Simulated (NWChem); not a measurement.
C₂H₂BrCl; SMILES C=C(Cl)Br

```xyz
6

C     -1.8136     0.8044     0.0000
C     -0.5030     0.5711     0.0000
Cl     0.6706     1.8299     0.0000
Br     0.2110    -1.1713     0.0000
H     -2.5249    -0.0223     0.0000
H     -2.1849     1.8309     0.0000
```
Atoms are numbered in this order, from 1.

Results from NWChem. All runs use the structure optimised with PBE0/def2-SVP. Level: PBE0/def2-SVP with SMD (1 M gas to 1 M solution), gas-phase geometry.

```csv
solvent,dielectric constant,solvation free energy (kcal/mol),cavity-dispersion-structure term (kcal/mol),dipole in solution (D)
water,78.4,0.2,2.0,1.76
chloroform,4.71,-4.0,-2.6,1.62
benzene,2.27,-3.7,-2.7,1.48
ethanol,24.9,-3.3,-1.6,1.74
ethyl acetate,5.99,-3.4,-1.9,1.65
ethylene glycol,40.2,-1.3,0.4,1.75
```
